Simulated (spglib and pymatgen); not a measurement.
# Dy₃Y: one structure

```
CELL_PARAMETERS angstrom
      7.29691     0.00000     0.00000
     -3.64845     6.31931     0.00000
      0.00000     0.00000     5.60996
ATOMIC_POSITIONS crystal
  Y  0.66667 0.33333 0.25000
  Y  0.33333 0.66667 0.75000
  Dy 0.33238 0.16619 0.75000
  Dy 0.66762 0.83381 0.25000
  Dy 0.16619 0.33238 0.25000
  Dy 0.83381 0.66762 0.75000
  Dy 0.83381 0.16619 0.75000
  Dy 0.16619 0.83381 0.25000
```

Question: Give the reciprocal lattice vectors (with 2π) and the volume of the Brillouin zone.

Answer: rows in 1/Å:
```
0.8611  0.4971  0.0000
0.0000  0.9943  0.0000
0.0000  0.0000  1.1200
```

Zone volume 0.9589 Å⁻³.

Question: Reduce the Γ-centred 4×4×4 Monkhorst–Pack mesh by symmetry and time reversal: how many points are left?

Answer: 12 of 64.

Question: Give a standard band path and its points in this reciprocal basis.

Answer: One answer among several that fit: the path of Hinuma et al. (seekpath, lattice type hP2): Γ–M, M–K, K–Γ, Γ–A, A–L, L–H, H–A, L–M, H–K.

```tsv
point	k1	k2	k3
Γ	0.0000	0.0000	0.0000
M	0.5000	0.0000	0.0000
K	0.3333	0.3333	0.0000
A	0.0000	0.0000	0.5000
L	0.5000	0.0000	0.5000
H	0.3333	0.3333	0.5000
```

Coordinates from mp-1184145 of the Materials Project (computed, not measured). (spglib and pymatgen; tolerance 0.01 Å.)
